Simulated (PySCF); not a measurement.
Gas-phase reaction: 2 GaHCl₂ ⇌ 2 GaCl + Cl₂ + H₂

Computed with PySCF and rigid-rotor harmonic-oscillator thermochemistry at 1 bar. † marks an energy on the PBE0/def2-TZVP geometry and frequencies; other levels use their own. CCSD(T) freezes the core. All species are closed-shell singlets. Ga: all electrons, no relativistic terms. GaHCl₂: computed as isolated molecules; such fragments, hydroxides, amides, oligomers or adducts are transient or little studied in the gas. CCSD(T) isn't extrapolated to the basis-set limit.

ωB97X-V/def2-TZVP† gives ΔH°(298 K) = 425 kJ.

What do BLYP/def2-TZVP†, CCSD(T)/def2-TZVPP†, PBE/def2-SVP give?

BLYP/def2-TZVP†: 293 kJ; CCSD(T)/def2-TZVPP†: 425 kJ; PBE/def2-SVP: 391 kJ. For scale, ΔH°(298 K) is 425 kJ at this level, 391 kJ at ωB97M-V/def2-TZVP†, and runs from 293 to 493 kJ over the 20 levels computed.
